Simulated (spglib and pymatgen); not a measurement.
An unreduced description of a crystal follows.

```cif
data_Co4Mg4Nd16
_chemical_formula_sum 'Co4 Mg4 Nd16'
_space_group_name_H-M_alt 'P 1'
_space_group_IT_number 1
_cell_length_a 13.93972
_cell_length_b 9.85687
_cell_length_c 9.85687
_cell_angle_alpha 60.000
_cell_angle_beta 90.000
_cell_angle_gamma 45.000
loop_
_space_group_symop_operation_xyz
  'x, y, z'
loop_
_atom_site_label
_atom_site_type_symbol
_atom_site_fract_x
_atom_site_fract_y
_atom_site_fract_z
_atom_site_occupancy
Co1 Co 0.15861 0.23510 0.91779 1
Co2 Co 0.59561 0.36110 0.35479 1
Co3 Co 0.59561 0.79810 0.35479 1
Co4 Co 0.59561 0.79810 0.91779 1
Mg1 Mg 0.15773 0.79810 0.47903 1
Mg2 Mg 0.15773 0.11262 0.47903 1
Mg3 Mg 0.15773 0.79810 0.79355 1
Mg4 Mg 0.47225 0.48358 0.79355 1
Nd1 Nd 0.92375 0.42332 0.01107 1
Nd2 Nd 0.17539 0.79810 0.13629 1
Nd3 Nd 0.92375 0.79810 0.63629 1
Nd4 Nd 0.17539 0.42004 0.51435 1
Nd5 Nd 0.54897 0.79810 0.63629 1
Nd6 Nd 0.54897 0.17288 0.63629 1
Nd7 Nd 0.39183 0.17622 0.94723 1
Nd8 Nd 0.76995 0.41998 0.32535 1
Nd9 Nd 0.92375 0.42332 0.63629 1
Nd10 Nd 0.39183 0.79810 0.94723 1
Nd11 Nd 0.79733 0.17616 0.75823 1
Nd12 Nd 0.79733 0.79810 0.13629 1
Nd13 Nd 0.17539 0.42004 0.13629 1
Nd14 Nd 0.54897 0.17288 0.26151 1
Nd15 Nd 0.39183 0.79810 0.32535 1
Nd16 Nd 0.79733 0.17616 0.13629 1
```

Question: Reduce this cell to its standard setting and name the space group.

Answer: Cubic, point group -43m, Pearson symbol cF96; the primitive cell holds 24 atoms. Sites, in one of the equivalent choices of origin:

Space group F-43m (No. 216); a = b = c = 13.9397 Å, α = β = γ = 90.00°

| atom | site | symmetry | x | y | z |
|---|---|---|---|---|---|
| Nd | 16e | .3m | 0.8445 | 0.8445 | 0.8445 |
| Nd | 24g | 2.mm | 0.0610 | 0.2500 | 0.2500 |
| Nd | 24f | 2.mm | 0.0000 | 0.0000 | 0.3126 |
| Mg | 16e | .3m | 0.0786 | 0.0786 | 0.0786 |
| Co | 16e | .3m | 0.6408 | 0.6408 | 0.6408 |

Coordinates from mp-1210019 of the Materials Project (computed, not measured). Worked out with spglib and pymatgen to 0.01 Å.
